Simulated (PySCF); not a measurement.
Gas-phase reaction: 3 SiCl₂F₂ = 2 SiCl₃F + SiF₃ + F

Energies from PySCF (xtb for GFN2), thermal terms from the rigid-rotor harmonic-oscillator model, ideal gas at 1 bar. † marks an energy on the PBE0/def2-TZVP geometry and frequencies; other levels use their own. MP2 and CCSD(T) freeze the core. Open shells (unrestricted): SiF₃ (multiplicity 2), F (multiplicity 2); the rest are closed-shell singlets. GFN2 has no spin-polarisation term. Spin-orbit splitting is ignored; it lowers the true energy and changes the entropy of F. MP2 isn't extrapolated to the basis-set limit. CCSD(T) isn't extrapolated to the basis-set limit.

```csv
level,"ΔH°(298 K), kJ"
BLYP/def2-TZVP†,658
CCSD(T)/def2-TZVPP†,…
GFN2-xTB,…
MP2/def2-TZVPP†,…
PBE/def2-TZVP†,666
ωB97X-V/def2-TZVP†,680
```

Q: Fill in the missing entries.

A: 
- CCSD(T)/def2-TZVPP†, ΔH°(298 K), kJ: 675
- GFN2-xTB, ΔH°(298 K), kJ: 638
- MP2/def2-TZVPP†, ΔH°(298 K), kJ: 698
